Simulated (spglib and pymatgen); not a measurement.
Space group P4/mbm (No. 127); a = b = 12.7977 Å, c = 4.1998 Å, α = β = γ = 90.00°

```json
[
 {"atom": "Y", "site": "4h", "symmetry": "m.2m", "x": "0.1119", "y": "0.3881", "z": "0.5000"},
 {"atom": "Y", "site": "4h", "symmetry": "m.2m", "x": "0.3227", "y": "0.1773", "z": "0.5000"},
 {"atom": "Y", "site": "2a", "symmetry": "4/m..", "x": "0.0000", "y": "0.0000", "z": "0.0000"},
 {"atom": "Co", "site": "8i", "symmetry": "m..", "x": "0.2448", "y": "0.0255", "z": "0.0000"},
 {"atom": "Ge", "site": "4g", "symmetry": "m.2m", "x": "0.4314", "y": "0.0686", "z": "0.0000"},
 {"atom": "Ge", "site": "8i", "symmetry": "m..", "x": "0.1548", "y": "0.1979", "z": "0.0000"},
 {"atom": "Ge", "site": "8j", "symmetry": "m..", "x": "0.1670", "y": "0.0037", "z": "0.5000"}
]
```

Question: Generate every atomic position in the conventional cell.

Answer: 38 atoms, in fractional coordinates:

| atom | x | y | z |
|---|---|---|---|
| Y | 0.1119 | 0.3881 | 0.5000 |
| Y | 0.3881 | 0.8881 | 0.5000 |
| Y | 0.6119 | 0.1119 | 0.5000 |
| Y | 0.8881 | 0.6119 | 0.5000 |
| Y | 0.1773 | 0.6773 | 0.5000 |
| Y | 0.3227 | 0.1773 | 0.5000 |
| Y | 0.6773 | 0.8227 | 0.5000 |
| Y | 0.8227 | 0.3227 | 0.5000 |
| Y | 0.0000 | 0.0000 | 0.0000 |
| Y | 0.5000 | 0.5000 | 0.0000 |
| Co | 0.0255 | 0.7552 | 0.0000 |
| Co | 0.2448 | 0.0255 | 0.0000 |
| Co | 0.2552 | 0.5255 | 0.0000 |
| Co | 0.4745 | 0.2552 | 0.0000 |
| Co | 0.5255 | 0.7448 | 0.0000 |
| Co | 0.7448 | 0.4745 | 0.0000 |
| Co | 0.7552 | 0.9745 | 0.0000 |
| Co | 0.9745 | 0.2448 | 0.0000 |
| Ge | 0.0686 | 0.5686 | 0.0000 |
| Ge | 0.4314 | 0.0686 | 0.0000 |
| Ge | 0.5686 | 0.9314 | 0.0000 |
| Ge | 0.9314 | 0.4314 | 0.0000 |
| Ge | 0.1548 | 0.1979 | 0.0000 |
| Ge | 0.1979 | 0.8452 | 0.0000 |
| Ge | 0.3021 | 0.3452 | 0.0000 |
| Ge | 0.3452 | 0.6979 | 0.0000 |
| Ge | 0.6548 | 0.3021 | 0.0000 |
| Ge | 0.6979 | 0.6548 | 0.0000 |
| Ge | 0.8021 | 0.1548 | 0.0000 |
| Ge | 0.8452 | 0.8021 | 0.0000 |
| Ge | 0.0037 | 0.8330 | 0.5000 |
| Ge | 0.1670 | 0.0037 | 0.5000 |
| Ge | 0.3330 | 0.5037 | 0.5000 |
| Ge | 0.4963 | 0.3330 | 0.5000 |
| Ge | 0.5037 | 0.6670 | 0.5000 |
| Ge | 0.6670 | 0.4963 | 0.5000 |
| Ge | 0.8330 | 0.9963 | 0.5000 |
| Ge | 0.9963 | 0.1670 | 0.5000 |

The structure is the DFT-relaxed one (GGA, GGA+U or r2SCAN) of Materials Project entry mp-1207788. Worked out with spglib and pymatgen to 0.01 Å.
